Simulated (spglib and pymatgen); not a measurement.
Space group P2₁3 (No. 198); a = b = c = 6.2782 Å, α = β = γ = 90.00°

```tsv
atom	site	symmetry	x	y	z
Sb	4a	.3.	0.3804	0.3804	0.3804
As	4a	.3.	0.6231	0.6231	0.6231
Pd	4a	.3.	0.0089	0.0089	0.0089
```

The cell is strained by -2 % along [001]; perpendicular directions and fractional coordinates are kept.

### Question
What space group results, and how do the sites split?

### Answer
Orthorhombic, point group 222 (order 4, from 12), Pearson symbol oP12. Sites in one of the equivalent settings:

Space group P2₁2₁2₁ (No. 19); a = 6.153 Å, b = 6.278 Å, c = 6.278 Å, α = 90.00°, β = 90.00°, γ = 90.00°

| atom | site | symmetry | x | y | z |
|---|---|---|---|---|---|
| Sb | 4a | 1 | 0.3804 | 0.3804 | 0.3804 |
| As | 4a | 1 | 0.6231 | 0.6231 | 0.6231 |
| Pd | 4a | 1 | 0.0089 | 0.0089 | 0.0089 |

Coordinates from mp-1219446 of the Materials Project (computed, not measured). Analysis: spglib and pymatgen, 0.01 Å.
